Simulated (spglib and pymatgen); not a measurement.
# SmH3: one structure

```
CELL_PARAMETERS angstrom
      6.53938     0.00000     0.00000
     -3.26969     5.66327     0.00000
      0.00000     0.00000     6.80578
ATOMIC_POSITIONS crystal
  Sm 0.66307 0.00000 0.75000
  Sm 0.33693 0.00000 0.25000
  Sm 0.00000 0.66307 0.75000
  Sm 0.00000 0.33693 0.25000
  Sm 0.33693 0.33693 0.75000
  Sm 0.66307 0.66307 0.25000
  H  0.32083 0.97040 0.90837
  H  0.67917 0.02960 0.09163
  H  0.02960 0.35043 0.90837
  H  0.97040 0.64957 0.09163
  H  0.64957 0.67917 0.90837
  H  0.35043 0.32083 0.09163
  H  0.97040 0.32083 0.59163
  H  0.02960 0.67917 0.40837
  H  0.35043 0.02960 0.59163
  H  0.64957 0.97040 0.40837
  H  0.67917 0.64957 0.59163
  H  0.32083 0.35043 0.40837
  H  0.00000 0.00000 0.75000
  H  0.00000 0.00000 0.25000
  H  0.66667 0.33333 0.81536
  H  0.33333 0.66667 0.18464
  H  0.33333 0.66667 0.68464
  H  0.66667 0.33333 0.31536
```

Write the same structure as an XYZ file.


```xyz
24
Lattice="6.5394 0.0000 0.0000 -3.2697 5.6633 0.0000 0.0000 0.0000 6.8058" Properties=species:S:1:pos:R:3 pbc="T T T"
Sm     4.3361     0.0000     5.1043
Sm     2.2033     0.0000     1.7014
Sm    -2.1680     3.7551     5.1043
Sm    -1.1017     1.9081     1.7014
Sm     1.1017     1.9081     5.1043
Sm     2.1680     3.7551     1.7014
H     -1.0749     5.4956     6.1822
H      4.3446     0.1676     0.6236
H     -0.9522     1.9846     6.1822
H      4.2219     3.6787     0.6236
H      2.0271     3.8463     6.1822
H      1.2426     1.8169     0.6236
H      5.2968     1.8169     4.0265
H     -2.0271     3.8463     2.7793
H      2.1948     0.1676     4.0265
H      1.0749     5.4956     2.7793
H      2.3175     3.6787     4.0265
H      0.9522     1.9846     2.7793
H      0.0000     0.0000     5.1043
H      0.0000     0.0000     1.7014
H      3.2697     1.8878     5.5492
H      0.0000     3.7755     1.2566
H      0.0000     3.7755     4.6595
H      3.2697     1.8878     2.1463
```

Structure: Materials Project mp-1192065, relaxed with DFT. By spglib and pymatgen, symprec 0.01 Å.
